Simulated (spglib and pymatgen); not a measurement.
```yaml
crystal:
  lattice:
    - [-3.56232, 4.86699, 2.80150]
    - [3.56232, -4.86699, 2.80150]
    - [3.56232, 4.86699, -2.80150]
  atoms:
    - { symbol: Ce, position: [0.04047, 0.29047, 0.75000] }
    - { symbol: Ce, position: [0.95953, 0.70953, 0.25000] }
    - { symbol: Si, position: [0.72635, 0.80421, 0.92214] }
    - { symbol: Si, position: [0.27365, 0.19579, 0.07786] }
    - { symbol: Si, position: [0.38207, 0.80421, 0.57786] }
    - { symbol: Si, position: [0.61793, 0.19579, 0.42214] }
    - { symbol: Rh, position: [0.50000, 0.00000, 0.00000] }
    - { symbol: Rh, position: [0.50000, 0.50000, 0.50000] }
    - { symbol: Rh, position: [0.00000, 0.28477, 0.28477] }
    - { symbol: Rh, position: [0.00000, 0.71523, 0.71523] }
    - { symbol: Rh, position: [0.50000, 0.71523, 0.21523] }
    - { symbol: Rh, position: [0.50000, 0.28477, 0.78477] }
```

### Question
Convert this structure to an XYZ file.

### Answer

```xyz
12
Lattice="-3.5623 4.8670 2.8015 3.5623 -4.8670 2.8015 3.5623 4.8670 -2.8015" Properties=species:S:1:pos:R:3 pbc="T T T"
Ce     3.5623     2.4335    -1.1740
Ce     0.0000     2.4335     3.9755
Si     3.5623     4.1091     1.7045
Si     0.0000     0.7579     1.0970
Si     3.5623     0.7579     1.7045
Si     0.0000     4.1091     1.0970
Rh    -1.7812     2.4335     1.4007
Rh     1.7812     2.4335     1.4007
Rh     2.0289     0.0000     0.0000
Rh     5.0958     0.0000     0.0000
Rh     1.5334     0.0000     2.8015
Rh     2.0289     4.8670     0.0000
```

Structure: Materials Project mp-1213768, relaxed with DFT. Worked out with spglib and pymatgen to 0.01 Å.
